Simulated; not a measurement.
# P on Zr(0001): change of the work function, part 2 of 4

Wanted: Δφ(θ) for P/Zr(0001), starting from the fcc site.

Plane-wave DFT, PBE, built-in PAW.

So far, work function, upper face (eV): step 2 (the clean slab) 4.17.

### Step 3. The covered slab, k-mesh 4×4×1, coverage 0.111 ML

System of this step: P/Zr(0001). The cell holds 37 atoms: 36 Zr and 1 P. Cell: a = 9.690 Å, b = 9.690 Å, c = 27.912 Å, α = 90.0°, β = 90.0°, γ = 60.0°. Vacuum lies along c.

The clean slab as it ended is repeated in the plane and the adsorbate is set on one face; the cell's size fixes the coverage, and the k-mesh shrinks with it to keep the sampling density about even. Adsorbate and upper layers relax, since the dipole depends on the height.

Input file input.yaml:

```yaml
crystal:
  lattice:
    - [9.69, 0.0, 0.0]
    - [4.845, 8.3917861626, 0.0]
    - [0.0, 0.0, 27.9115107445]
  atoms:
    - { symbol: Zr, position: [0.2222222222, 0.2222222222, 0.3224476125] }
    - { symbol: Zr, position: [0.0, 0.0, 0.4146208747] }
    - { symbol: Zr, position: [0.2222222222, 0.2222222222, 0.5103614465] }
    - { symbol: Zr, position: [0.0, 0.0, 0.5977682269] }
    - { symbol: Zr, position: [0.2222222222, 0.5555555556, 0.3224476125] }
    - { symbol: Zr, position: [0.0, 0.3333333333, 0.4146208747] }
    - { symbol: Zr, position: [0.2222222222, 0.5555555556, 0.5103614465] }
    - { symbol: Zr, position: [0.0, 0.3333333333, 0.5977682269] }
    - { symbol: Zr, position: [0.2222222222, 0.8888888889, 0.3224476125] }
    - { symbol: Zr, position: [0.0, 0.6666666667, 0.4146208747] }
    - { symbol: Zr, position: [0.2222222222, 0.8888888889, 0.5103614465] }
    - { symbol: Zr, position: [0.0, 0.6666666667, 0.5977682269] }
    - { symbol: Zr, position: [0.5555555556, 0.2222222222, 0.3224476125] }
    - { symbol: Zr, position: [0.3333333333, 0.0, 0.4146208747] }
    - { symbol: Zr, position: [0.5555555556, 0.2222222222, 0.5103614465] }
    - { symbol: Zr, position: [0.3333333333, 0.0, 0.5977682269] }
    - { symbol: Zr, position: [0.5555555556, 0.5555555556, 0.3224476125] }
    - { symbol: Zr, position: [0.3333333333, 0.3333333333, 0.4146208747] }
    - { symbol: Zr, position: [0.5555555556, 0.5555555556, 0.5103614465] }
    - { symbol: Zr, position: [0.3333333333, 0.3333333333, 0.5977682269] }
    - { symbol: Zr, position: [0.5555555556, 0.8888888889, 0.3224476125] }
    - { symbol: Zr, position: [0.3333333333, 0.6666666667, 0.4146208747] }
    - { symbol: Zr, position: [0.5555555556, 0.8888888889, 0.5103614465] }
    - { symbol: Zr, position: [0.3333333333, 0.6666666667, 0.5977682269] }
    - { symbol: Zr, position: [0.8888888889, 0.2222222222, 0.3224476125] }
    - { symbol: Zr, position: [0.6666666667, 0.0, 0.4146208747] }
    - { symbol: Zr, position: [0.8888888889, 0.2222222222, 0.5103614465] }
    - { symbol: Zr, position: [0.6666666667, 0.0, 0.5977682269] }
    - { symbol: Zr, position: [0.8888888889, 0.5555555556, 0.3224476125] }
    - { symbol: Zr, position: [0.6666666667, 0.3333333333, 0.4146208747] }
    - { symbol: Zr, position: [0.8888888889, 0.5555555556, 0.5103614465] }
    - { symbol: Zr, position: [0.6666666667, 0.3333333333, 0.5977682269] }
    - { symbol: Zr, position: [0.8888888889, 0.8888888889, 0.3224476125] }
    - { symbol: Zr, position: [0.6666666667, 0.6666666667, 0.4146208747] }
    - { symbol: Zr, position: [0.8888888889, 0.8888888889, 0.5103614465] }
    - { symbol: Zr, position: [0.6666666667, 0.6666666667, 0.5977682269] }
    - { symbol: P, position: [0.1111111111, 0.1111111111, 0.6775523875] }
kpoints:
  mp_grid: { grid: [4, 4, 1] }
hamiltonian:
  xc: pbe
scf:
  occupations: { method: fermi_dirac, width: 0.1 }
  convergence: { dr2_threshold: 1.0e-08 }
efield:
  axis: 3
  dipole_correction: true
  ramp_position: 0.97
  ramp_width: 0.06
relax:
  f_tol: 0.02
  max_steps: 60
  constraints:
    - { sites: [0, 1, 4, 5, 8, 9, 12, 13, 16, 17, 20, 21, 24, 25, 28, 29, 32, 33] }
output:
  write_potential: true
  write_density: true
  volumetric_format: npy
```

Launch:

```sh
dft run input.yaml --threads 4 --pin off --max-ram 16384MiB --backend cpu --events-out ev --progress --plain --runs-dir out
```

Numbers of over 12 decimals in the logs are rounded to 6 here.

What it wrote:

```text
[...]
Crystal: 37 atoms, lattice volume = 2269.664 Å³
Basis set: ecut = 420 eV, 44433 PW (Γ), exchange–correlation on 144×144×384 points (8 copies of the dense FFT grid, shifted against one another)
Bands: 263, of which v1, the nominal top of the filled ones, is band 219 counted from 1 (218 counted from 0)
Symmetry: 6 space group operations
[...]
k-points: 4 of 16 (time reversal used)
[...]
SCF iter   1: F=—  HF=-151359.151556 eV  |F-HF|=—  |Δ(HF+E_count)|=         —  Δρ=4.78e-3  dr2=7.13e0  ethr=1.77e-3  p=-0.270 e·Å  D=-2.16e-2 V/Å  ΔV_dip=0.60 eV  dr2_dipole=8.92e-1  V_vac-E_F(+/−)=4.69/4.09 eV  ⟨swp⟩=10.5  Hψ=5107  notcnv=0
[...]
SCF iter  10: F=-151358.990028 eV  HF=-151358.990028 eV  |F-HF|=7.92e-9  |Δ(HF+E_count)|=   5.79e-8  Δρ=2.48e-7  dr2=3.75e-9  ethr=2.29e-12  p=-0.220 e·Å  D=-1.75e-2 V/Å  ΔV_dip=0.49 eV  dr2_dipole=2.39e-10  V_vac-E_F(+/−)=4.66/4.17 eV  ⟨swp⟩=13.8  Hψ=10289  notcnv=0
SCF 1 converged in 10 iterations: F = -151358.990028 eV  dr2 = 3.75e-9
[...]
relax step   1: F+E_penalty+E_count = -151358.99002772 eV  Δ(F+E_penalty+E_count) = +0.000e0 eV  max|allowed force component| = 2.941e0 eV/Å  Δτ_max = 0.0000 Å  (10 SCF iters, accepted)
[...]
SCF iter  10: F=-151359.658019 eV  HF=-151359.658019 eV  |F-HF|=1.80e-9  |Δ(HF+E_count)|=   5.06e-8  Δρ=1.46e-7  dr2=1.32e-9  ethr=2.29e-12  p=-0.169 e·Å  D=-1.34e-2 V/Å  ΔV_dip=0.38 eV  dr2_dipole=1.40e-12  V_vac-E_F(+/−)=4.55/4.17 eV  ⟨swp⟩=13.2  Hψ=9195  notcnv=0
SCF 2 converged in 10 iterations: F = -151359.658019 eV  dr2 = 1.32e-9
[...]
relax step   2: F+E_penalty+E_count = -151359.65801939 eV  Δ(F+E_penalty+E_count) = -6.680e-1 eV  max|allowed force component| = 1.834e0 eV/Å  Δτ_max = 0.1949 Å  (10 SCF iters, accepted)
SCF iter   1: F=—  HF=-151359.953606 eV  |F-HF|=—  |Δ(HF+E_count)|=         —  Δρ=1.87e-3  dr2=5.77e-1  ethr=8.69e-4  p=-0.169 e·Å  D=-1.34e-2 V/Å  ΔV_dip=0.38 eV  dr2_dipole=9.20e-2  V_vac-E_F(+/−)=4.55/4.18 eV  ⟨swp⟩=4.0  Hψ=1935  notcnv=0
[...]
SCF iter  10: F=-151359.904143 eV  HF=-151359.904143 eV  |F-HF|=1.89e-9  |Δ(HF+E_count)|=   1.51e-8  Δρ=1.57e-7  dr2=1.48e-9  ethr=2.29e-12  p=-0.121 e·Å  D=-9.63e-3 V/Å  ΔV_dip=0.27 eV  dr2_dipole=7.71e-12  V_vac-E_F(+/−)=4.44/4.17 eV  ⟨swp⟩=9.8  Hψ=6801  notcnv=0
SCF 3 converged in 10 iterations: F = -151359.904143 eV  dr2 = 1.48e-9
relax step   3: F+E_penalty+E_count = -151359.90414345 eV  Δ(F+E_penalty+E_count) = -2.461e-1 eV  max|allowed force component| = 3.350e-1 eV/Å  Δτ_max = 0.1948 Å  (10 SCF iters, accepted)
[...]
relax step   4: F+E_penalty+E_count = -151359.93261062 eV  Δ(F+E_penalty+E_count) = -2.847e-2 eV  max|allowed force component| = 3.667e-1 eV/Å  Δτ_max = 0.1442 Å  (9 SCF iters, accepted)
[...]
relax step   5: F+E_penalty+E_count = -151359.95460585 eV  Δ(F+E_penalty+E_count) = -2.200e-2 eV  max|allowed force component| = 3.068e-2 eV/Å  Δτ_max = 0.0374 Å  (8 SCF iters, accepted)
[...]
relax step   6: F+E_penalty+E_count = -151359.95614438 eV  Δ(F+E_penalty+E_count) = -1.539e-3 eV  max|allowed force component| = 3.705e-2 eV/Å  Δτ_max = 0.0214 Å  (9 SCF iters, accepted)
SCF iter   1: F=—  HF=-151359.960204 eV  |F-HF|=—  |Δ(HF+E_count)|=         —  Δρ=4.91e-4  dr2=7.29e-2  ethr=7.30e-5  p=-0.111 e·Å  D=-8.87e-3 V/Å  ΔV_dip=0.25 eV  dr2_dipole=8.89e-3  V_vac-E_F(+/−)=4.42/4.17 eV  ⟨swp⟩=2.0  Hψ=1566  notcnv=0
[...]
SCF iter   8: F=-151359.957403 eV  HF=-151359.957403 eV  |F-HF|=1.33e-8  |Δ(HF+E_count)|=   3.62e-8  Δρ=2.95e-7  dr2=6.82e-9  ethr=2.29e-12  p=-0.112 e·Å  D=-8.92e-3 V/Å  ΔV_dip=0.25 eV  dr2_dipole=6.67e-11  V_vac-E_F(+/−)=4.42/4.17 eV  ⟨swp⟩=11.2  Hψ=8156  notcnv=0
SCF 7 converged in 8 iterations: F = -151359.957403 eV  dr2 = 6.82e-9
relax step   7: F+E_penalty+E_count = -151359.95740269 eV  Δ(F+E_penalty+E_count) = -1.258e-3 eV  max|allowed force component| = 1.191e-2 eV/Å  Δτ_max = 0.0095 Å  (8 SCF iters, accepted)
NSCF: frozen V_eff on 4 k-points
[...]
SCF converged after 8 iterations
Free energy (F): -151359.957403 eV
[...]
Internal energy: -151357.991325 eV  (E = F + TS)
E sigma→0 (E₀):  -151358.974364 eV
Entropy (-TS):   -1.966077 eV (-53.137 meV/atom)
Fermi energy:    2.638872 eV
Dipole field:    D = -0.008922 V/Å  (p = -0.111903 e·Å, saw-weighted, corrected)
Work function:   Φ+ = 4.4236 eV   Φ− = 4.1746 eV
[...]
--- Forces (eV/Å), atoms counted from 1 ---
  atom   1  Zr     0.00070074     0.00040458     0.44528073
  atom   2  Zr     0.01912942     0.01104438    -0.38560154
  atom   3  Zr     0.01031635     0.00595615    -0.00263919
  atom   4  Zr    -0.00404336    -0.00233444     0.00238810
  atom   5  Zr    -0.01446151     0.00834936     0.46623076
  atom   6  Zr    -0.00000000    -0.02208875    -0.38560154
  atom   7  Zr    -0.00489103     0.00282384     0.00304272
  atom   8  Zr    -0.00000000     0.00466887     0.00238810
  atom   9  Zr     0.00000000    -0.00080915     0.44528073
  atom  10  Zr     0.02484460    -0.01434404    -0.57198561
  atom  11  Zr    -0.00000000    -0.01191230    -0.00263919
  atom  12  Zr    -0.00477357     0.00275602     0.00344479
  atom  13  Zr     0.00000000    -0.01669871     0.46623076
  atom  14  Zr    -0.01912942     0.01104438    -0.38560154
  atom  15  Zr     0.00000000    -0.00564767     0.00304272
  atom  16  Zr     0.00404336    -0.00233444     0.00238810
  atom  17  Zr     0.01446151     0.00834936     0.46623076
  atom  18  Zr    -0.00960625    -0.00554617    -0.38903159
  atom  19  Zr     0.00489103     0.00282384     0.00304272
  atom  20  Zr    -0.00258434    -0.00149207    -0.00159728
  atom  21  Zr    -0.01151469     0.00664801     0.42423364
  atom  22  Zr    -0.00000000     0.01109235    -0.38903159
  atom  23  Zr    -0.00644105     0.00371874     0.00464893
  atom  24  Zr     0.00000000     0.00298414    -0.00159728
  atom  25  Zr    -0.00070074     0.00040458     0.44528073
  atom  26  Zr    -0.00000000     0.02868808    -0.57198561
  atom  27  Zr    -0.01031635     0.00595615    -0.00263919
  atom  28  Zr    -0.00000000    -0.00551204     0.00344479
  atom  29  Zr     0.00000000    -0.01329602     0.42423364
  atom  30  Zr     0.00960625    -0.00554617    -0.38903159
  atom  31  Zr     0.00000000    -0.00743748     0.00464893
  atom  32  Zr     0.00258434    -0.00149207    -0.00159728
  atom  33  Zr     0.01151469     0.00664801     0.42423364
  atom  34  Zr    -0.02484460    -0.01434404    -0.57198561
  atom  35  Zr     0.00644105     0.00371874     0.00464893
  atom  36  Zr     0.00477357     0.00275602     0.00344479
  atom  37  P     -0.00000000    -0.00000000     0.00474611
  max |Σ_I F_I| component: 1.05e-5 eV/Å
--- Band table (eV) ---
  k-point 0: bands = [... 215 lower, 2.7124, 2.7124, 2.7481, 2.7481, 2.7610, 2.7635, 2.7848, 2.7905, ... 40 higher]
  k-point 1: bands = [... 215 lower, 2.5472, 2.5809, 2.6234, 2.6669, 2.6696, 2.7046, 2.7647, 2.8070, ... 40 higher]
  k-point 2: bands = [... 215 lower, 2.5511, 2.5766, 2.5999, 2.6466, 2.6832, 2.6912, 2.7185, 2.7365, ... 40 higher]
  k-point 3: bands = [... 215 lower, 2.4992, 2.5106, 2.5609, 2.6321, 2.6424, 2.6761, 2.6885, 2.7115, ... 40 higher]
--- Relaxed structure (7 steps of the walk, 7 accepted, 0 SCFs on fresh bases) ---
  F+E_penalty+E_count = -151359.95740269 eV   max|allowed force component| = 1.191e-2 eV/Å
  atoms:
    - { symbol: Zr, position: [0.222222, 0.222222, 0.322448] }
    - { symbol: Zr, position: [1.1111101403313757e-11, 1.1111101403313755e-11, 0.414621] }
    - { symbol: Zr, position: [0.222359, 0.222359, 0.511107] }
    - { symbol: Zr, position: [-0.00421183, -0.00421183, 0.599175] }
    - { symbol: Zr, position: [0.222222, 0.555556, 0.322448] }
    - { symbol: Zr, position: [1.1111112030448567e-11, 0.333333, 0.414621] }
    - { symbol: Zr, position: [0.220917, 0.556208, 0.510763] }
    - { symbol: Zr, position: [-0.00421183, 0.341757, 0.599175] }
    - { symbol: Zr, position: [0.222222, 0.888889, 0.322448] }
    - { symbol: Zr, position: [-2.2222279572048365e-11, 0.666667, 0.414621] }
    - { symbol: Zr, position: [0.222359, 0.888616, 0.511107] }
    - { symbol: Zr, position: [-0.00123646, 0.667285, 0.597452] }
    - { symbol: Zr, position: [0.555556, 0.222222, 0.322448] }
    - { symbol: Zr, position: [0.333333, 1.1111101403313755e-11, 0.414621] }
    - { symbol: Zr, position: [0.556208, 0.220917, 0.510763] }
    - { symbol: Zr, position: [0.341757, -0.00421183, 0.599175] }
    - { symbol: Zr, position: [0.555556, 0.555556, 0.322448] }
    - { symbol: Zr, position: [0.333333, 0.333333, 0.414621] }
    - { symbol: Zr, position: [0.556208, 0.556208, 0.510763] }
    - { symbol: Zr, position: [0.335027, 0.335027, 0.599299] }
    - { symbol: Zr, position: [0.555556, 0.888889, 0.322448] }
    - { symbol: Zr, position: [0.333333, 0.666667, 0.414621] }
    - { symbol: Zr, position: [0.557991, 0.887671, 0.508455] }
    - { symbol: Zr, position: [0.335027, 0.663279, 0.599299] }
    - { symbol: Zr, position: [0.888889, 0.222222, 0.322448] }
    - { symbol: Zr, position: [0.666667, -2.222223468803194e-11, 0.414621] }
    - { symbol: Zr, position: [0.888616, 0.222359, 0.511107] }
    - { symbol: Zr, position: [0.667285, -0.00123646, 0.597452] }
    - { symbol: Zr, position: [0.888889, 0.555556, 0.322448] }
    - { symbol: Zr, position: [0.666667, 0.333333, 0.414621] }
    - { symbol: Zr, position: [0.887671, 0.557991, 0.508455] }
    - { symbol: Zr, position: [0.663279, 0.335027, 0.599299] }
    - { symbol: Zr, position: [0.888889, 0.888889, 0.322448] }
    - { symbol: Zr, position: [0.666667, 0.666667, 0.414621] }
    - { symbol: Zr, position: [0.887671, 0.887671, 0.508455] }
    - { symbol: Zr, position: [0.667285, 0.667285, 0.597452] }
    - { symbol: P, position: [0.111111, 0.111111, 0.658560] }
```

Elapsed: 12 min, on 4 threads of Arm Neoverse V2, shared host; peak memory 9.6 GiB.

The steps of the relaxation:

| step | energy less that of the first step (eV) | largest force component (eV/Å) |
| --- | --- | --- |
| 1 | 0.0000 | 2.9413 |
| 2 | -0.6680 | 1.8335 |
| 3 | -0.9141 | 0.3350 |
| 4 | -0.9426 | 0.3667 |
| 5 | -0.9646 | 0.0307 |
| 6 | -0.9661 | 0.0370 |
| 7 | -0.9674 | 0.0119 |

Forces are held to the 6 operations that the run works with; a distortion that breaks them can't arise in this run.

The atoms that moved most (Å):

| atom | dx | dy | dz | length |
| --- | --- | --- | --- | --- |
| P37 | 0.000 | 0.000 | -0.530 | 0.530 |
| Zr4 | -0.061 | -0.035 | 0.039 | 0.081 |
| Zr16 | 0.061 | -0.035 | 0.039 | 0.081 |
| Zr8 | 0.000 | 0.071 | 0.039 | 0.081 |
| Zr35 | -0.018 | -0.010 | -0.053 | 0.057 |
| Zr23 | 0.018 | -0.010 | -0.053 | 0.057 |
| Zr31 | 0.000 | 0.020 | -0.053 | 0.057 |
| Zr32 | -0.025 | 0.014 | 0.043 | 0.051 |

Final coordinates:

```xyz
37
Lattice="9.6900 0.0000 0.0000 4.8450 8.3918 0.0000 0.0000 0.0000 27.9115" Properties=species:S:1:pos:R:3
Zr    3.2300    1.8648    9.0000
Zr    0.0000    0.0000   11.5727
Zr    3.2320    1.8660   14.2658
Zr   -0.0612   -0.0353   16.7239
Zr    4.8450    4.6621    9.0000
Zr    1.6150    2.7973   11.5727
Zr    4.8355    4.6676   14.2562
Zr    1.6150    2.8680   16.7239
Zr    6.4600    7.4594    9.0000
Zr    3.2300    5.5945   11.5727
Zr    6.4600    7.4571   14.2658
Zr    3.2210    5.5997   16.6758
Zr    6.4600    1.8648    9.0000
Zr    3.2300    0.0000   11.5727
Zr    6.4600    1.8539   14.2562
Zr    3.2912   -0.0353   16.7239
Zr    8.0750    4.6621    9.0000
Zr    4.8450    2.7973   11.5727
Zr    8.0845    4.6676   14.2562
Zr    4.8696    2.8115   16.7273
Zr    9.6900    7.4594    9.0000
Zr    6.4600    5.5945   11.5727
Zr    9.7077    7.4491   14.1918
Zr    6.4600    5.5661   16.7273
Zr    9.6900    1.8648    9.0000
Zr    6.4600    0.0000   11.5727
Zr    9.6880    1.8660   14.2658
Zr    6.4600   -0.0104   16.6758
Zr   11.3050    4.6621    9.0000
Zr    8.0750    2.7973   11.5727
Zr   11.3050    4.6825   14.1918
Zr    8.0504    2.8115   16.7273
Zr   12.9200    7.4594    9.0000
Zr    9.6900    5.5945   11.5727
Zr   12.9023    7.4491   14.1918
Zr    9.6990    5.5997   16.6758
P     1.6150    0.9324   18.3814
```

Numbers from this step:

| Property | Result |
| --- | --- |
| energy at zero smearing | -151358.9744 eV |
| work function, upper face | 4.424 eV |
| work function, lower face | 4.175 eV |
| dipole along the normal | -0.1119 e·Å |
| step between the vacuum levels | 0.2490 eV |

Running mean over 2.573 Å of the planar mean; the ramp of the sawtooth is left out. Electron's electrostatic potential energy less the Fermi level against z:

z (Å), electron's electrostatic potential energy less the Fermi level (eV) and a bar from the least value:
```
      3.5       4.17 #############################
      4.0       4.17 #############################
      4.5       4.16 #############################
      5.0       4.14 #############################
      5.5       4.09 #############################
      6.0       3.91 #############################
      6.5       3.43 ############################
      7.0       2.13 #########################
      7.5      -1.01 ##################
      8.0      -5.14 #########
      8.5      -7.74 ###
      9.0      -8.45 #
      9.5      -8.43 #
     10.0      -8.32 ##
     10.5      -8.28 ##
     11.0      -8.29 ##
     11.5      -8.29 ##
     12.0      -8.17 ##
     12.5      -7.82 ###
     13.0      -7.66 ###
     13.5      -7.94 ###
     14.0      -8.23 ##
     14.5      -8.44 #
     15.0      -8.82 #
     15.5      -9.07 
     16.0      -8.86 
     16.5      -8.63 #
     17.0      -8.45 #
     17.5      -7.00 #####
     18.0      -3.39 #############
     18.5       0.43 #####################
     19.0       2.46 ##########################
     19.5       3.44 ############################
     20.0       4.03 #############################
     20.5       4.31 ##############################
     21.0       4.39 ##############################
     21.5       4.42 ##############################
     22.0       4.42 ##############################
     22.5       4.42 ##############################
     23.0       4.42 ##############################
     23.5       4.42 ##############################
     24.0       4.42 ##############################
     24.5       4.42 ##############################
```

The relaxation took 7 steps and lowered the energy by 0.97 eV; the largest force on the free atoms ends at 0.012 eV/Å.

The covered face has 4.42 eV, +0.26 eV against the clean one; the bare back face has moved by -0.01 eV, a measure of how thin the slab is.

[end of part 2 of 4]

[Logs are printed without paths, hosts, clocks, repeated set-up lines and the standing remarks that a program may print on its own settings, such as how far it seeks lower states.]

[Hosts, paths, dates, database ids (printed as entryN), source tags and the programs' standing remarks are cut or masked in the printed files.]

[Maps of the electrostatic potential energy from the program leave out the sawtooth potential of an applied field or a dipole correction, so their vacuum need not be flat; planar profiles and work functions include it.]
